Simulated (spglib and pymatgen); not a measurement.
**Pr$_{4}$Mg$_{3}$Co$_{2}$ in P2/m**

Space group P2/m (No. 10); a = 7.872 Å, b = 3.754 Å, c = 8.573 Å, α = 90.00°, β = 109.39°, γ = 90.00°

| atom | site | symmetry | x | y | z |
|---|---|---|---|---|---|
| Pr | 2n | m | 0.0928 | 0.5000 | 0.2197 |
| Pr | 2n | m | 0.6076 | 0.5000 | 0.3160 |
| Mg | 2m | m | 0.2987 | 0.0000 | 0.0021 |
| Mg | 1c | 2/m | 0.0000 | 0.0000 | 0.5000 |
| Co | 2m | m | 0.3545 | 0.0000 | 0.4015 |

What layers does a cut along (011) meet, and what is the surface unit cell?

Surface mesh 7.872 Å × 9.359 Å, angle 107.7°, area 70.18 Å². The stacking repeats (up to a lateral shift) every 3.405 Å. Layers (atoms within 0.1 Å grouped), per mesh:

```tsv
layer	height (Å)	atoms	gap to next (Å)
1	0.00	Pr	0.33
2	0.33	Pr	0.41
3	0.74	Co	0.34
4	1.08	Mg	0.34
5	1.41	Co	0.41
6	1.82	Pr	0.33
7	2.15	Pr	0.63
8	2.78	Mg2	0.63
```

Structure: Materials Project mp-1207236, relaxed with DFT. By spglib and pymatgen, symprec 0.01 Å.
